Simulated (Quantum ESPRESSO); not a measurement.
```cif
data_GePb2Se2Te
_chemical_formula_sum 'Ge1 Se2 Te1 Pb2'
_space_group_name_H-M_alt 'P 1'
_space_group_IT_number 1
_cell_length_a 4.25088
_cell_length_b 4.25088
_cell_length_c 10.60925
_cell_angle_alpha 90.000
_cell_angle_beta 90.000
_cell_angle_gamma 120.000
loop_
_space_group_symop_operation_xyz
  'x, y, z'
loop_
_atom_site_label
_atom_site_type_symbol
_atom_site_fract_x
_atom_site_fract_y
_atom_site_fract_z
_atom_site_occupancy
Ge1 Ge 0.00000 0.00000 0.00724 1
Se1 Se 0.33333 0.66667 0.15941 1
Se2 Se 0.00000 0.00000 0.50018 1
Te1 Te 0.66667 0.33333 0.86289 1
Pb1 Pb 0.66667 0.33333 0.31509 1
Pb2 Pb 0.33333 0.66667 0.65518 1
```

Cell and atoms were relaxed with PBEsol from Materials Project entry mp-1224368, within its symmetry.

### Question
What does PBE (stringent potentials; pw.x of Quantum ESPRESSO, ONCV potentials, without SOC) give for the electronic structure near the Fermi level?

### Answer
The PBE gap is direct, 0.42 eV at L. Spin-orbit coupling is left out; with 6p states at a band edge it can lower the gap by many tenths of an eV, most of a small gap.

The structure is a Materials Project entry; no match was found in the copy of COD used, and its stability was not checked.
